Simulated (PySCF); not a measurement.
Gas-phase reaction: SeF₄ + 2 H ⇌ H₂Se + 2 F₂

Computed with PySCF and rigid-rotor harmonic-oscillator thermochemistry at 1 bar. † marks an energy on the PBE0/def2-TZVP geometry and frequencies; other levels use their own. CCSD(T) freezes the core. 6-31G* has spherical d functions here. Open shells (unrestricted): H (multiplicity 2); the rest are closed-shell singlets. B3LYP is the form with VWN-RPA correlation. Se: all electrons, no relativistic terms. CCSD(T) isn't extrapolated to the basis-set limit.

| level | ΔH°(298 K), kJ |
|---|---|
| B3LYP/def2-TZVP† | ___ |
| CCSD(T)/def2-SVP† | 263 |
| CCSD(T)/def2-TZVPP† | 345 |
| HF/6-31G* | 396 |
| HF/def2-TZVP† | 462 |
| PBE/def2-SVP | 342 |
| PBE/def2-TZVP† | ___ |
| PBE0/def2-TZVP | ___ |
| r2SCAN/def2-TZVP† | 406 |
| ωB97M-V/def2-TZVP† | ___ |
| ωB97X-V/def2-TZVP† | 382 |

Q: What belongs in the gaps?

A: 
- B3LYP/def2-TZVP†, ΔH°(298 K), kJ: 358
- PBE/def2-TZVP†, ΔH°(298 K), kJ: 386
- PBE0/def2-TZVP, ΔH°(298 K), kJ: 390
- ωB97M-V/def2-TZVP†, ΔH°(298 K), kJ: 382
